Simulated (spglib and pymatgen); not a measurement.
Space group Fm-3m (No. 225); a = b = c = 9.8147 Å, α = β = γ = 90.00°

| atom | site | symmetry | x | y | z |
|---|---|---|---|---|---|
| Rb | 8c | -43m | 0.2500 | 0.2500 | 0.2500 |
| Rb | 4b | m-3m | 0.5000 | 0.5000 | 0.5000 |
| Eu | 4a | m-3m | 0.0000 | 0.0000 | 0.0000 |
| F | 24e | 4m.m | 0.0000 | 0.0000 | 0.2281 |

Question: Which reflections appear in the electron diffraction pattern down [001]?

Answer: one of each Friedel pair, out to 0.61 1/Å (kinematic intensities, thin crystal, no double diffraction; above 0.5 % of the strongest):

```
hkl     g (1/Å)  d (Å)  I (%)
------  -------  -----  -----
200       0.204  4.907    5.9
020       0.204  4.907    5.9
220       0.288  3.470     68
2 -2 0    0.288  3.470     68
400       0.408  2.454    100
040       0.408  2.454    100
420       0.456  2.195    2.3
4 -2 0    0.456  2.195    2.3
240       0.456  2.195    2.3
2 -4 0    0.456  2.195    2.3
440       0.576  1.735     54
4 -4 0    0.576  1.735     54
600       0.611  1.636    2.4
060       0.611  1.636    2.4
```

Structure: Materials Project mp-1205796, relaxed with DFT. (spglib and pymatgen; tolerance 0.01 Å.)
